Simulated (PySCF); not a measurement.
Gas-phase reaction: AlHCl₂ = AlCl₂ + H

Energies from PySCF, thermal terms from the rigid-rotor harmonic-oscillator model, ideal gas at 1 bar. † marks an energy on the PBE0/def2-TZVP geometry and frequencies; other levels use their own. MP2 freezes the core. Open shells (unrestricted): AlCl₂ (multiplicity 2), H (multiplicity 2); the rest are closed-shell singlets. B3LYP is the form with VWN-RPA correlation. AlHCl₂: computed as isolated molecules; such fragments, hydroxides, amides, oligomers or adducts are transient or little studied in the gas. MP2 isn't extrapolated to the basis-set limit.

MP2/def2-TZVPP† gives ΔH°(298 K) = 337 kJ.

Task: What do PBE0/def2-QZVP†, PBE/def2-SVP, B3LYP/def2-TZVP† give?

Result: PBE0/def2-QZVP†: 330 kJ; PBE/def2-SVP: 329 kJ; B3LYP/def2-TZVP†: 344 kJ. For scale, ΔH°(298 K) is 337 kJ at this level, 357 kJ at ωB97M-V/def2-TZVP†, and runs from 266 to 448 kJ over the 20 levels computed.
